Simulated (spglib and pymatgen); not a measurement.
SiAs2: one structure

```
CELL_PARAMETERS angstrom
     10.47976     0.00000     0.00000
      0.00000    15.48089     0.00000
      0.00000     0.00000     3.65494
ATOMIC_POSITIONS crystal
  Si 0.69838 0.26617 0.00000
  Si 0.30162 0.73383 0.00000
  Si 0.19838 0.23383 0.00000
  Si 0.80162 0.76617 0.00000
  Si 0.91588 0.15569 0.50000
  Si 0.08412 0.84431 0.50000
  Si 0.41588 0.34431 0.50000
  Si 0.58412 0.65569 0.50000
  As 0.61567 0.11917 0.00000
  As 0.38433 0.88083 0.00000
  As 0.11567 0.38083 0.00000
  As 0.88433 0.61917 0.00000
  As 0.74384 0.05457 0.50000
  As 0.25616 0.94543 0.50000
  As 0.24384 0.44543 0.50000
  As 0.75616 0.55457 0.50000
  As 0.54889 0.38228 0.00000
  As 0.45111 0.61772 0.00000
  As 0.04889 0.11772 0.00000
  As 0.95111 0.88228 0.00000
  As 0.83608 0.29863 0.50000
  As 0.16392 0.70137 0.50000
  As 0.33608 0.20137 0.50000
  As 0.66392 0.79863 0.50000
```

Give it as an XYZ file.


```xyz
24
Lattice="10.4798 0.0000 0.0000 0.0000 15.4809 0.0000 0.0000 0.0000 3.6549" Properties=species:S:1:pos:R:3 pbc="T T T"
Si     7.3189     4.1205     0.0000
Si     3.1609    11.3603     0.0000
Si     2.0790     3.6199     0.0000
Si     8.4008    11.8610     0.0000
Si     9.5982     2.4102     1.8275
Si     0.8816    13.0707     1.8275
Si     4.3583     5.3302     1.8275
Si     6.1214    10.1507     1.8275
As     6.4521     1.8449     0.0000
As     4.0277    13.6360     0.0000
As     1.2122     5.8956     0.0000
As     9.2676     9.5853     0.0000
As     7.7953     0.8448     1.8275
As     2.6845    14.6361     1.8275
As     2.5554     6.8957     1.8275
As     7.9244     8.5852     1.8275
As     5.7522     5.9180     0.0000
As     4.7275     9.5629     0.0000
As     0.5124     1.8224     0.0000
As     9.9674    13.6585     0.0000
As     8.7619     4.6231     1.8275
As     1.7178    10.8578     1.8275
As     3.5220     3.1174     1.8275
As     6.9577    12.3635     1.8275
```

Coordinates from mp-978553 of the Materials Project (computed, not measured). Worked out with spglib and pymatgen to 0.01 Å.
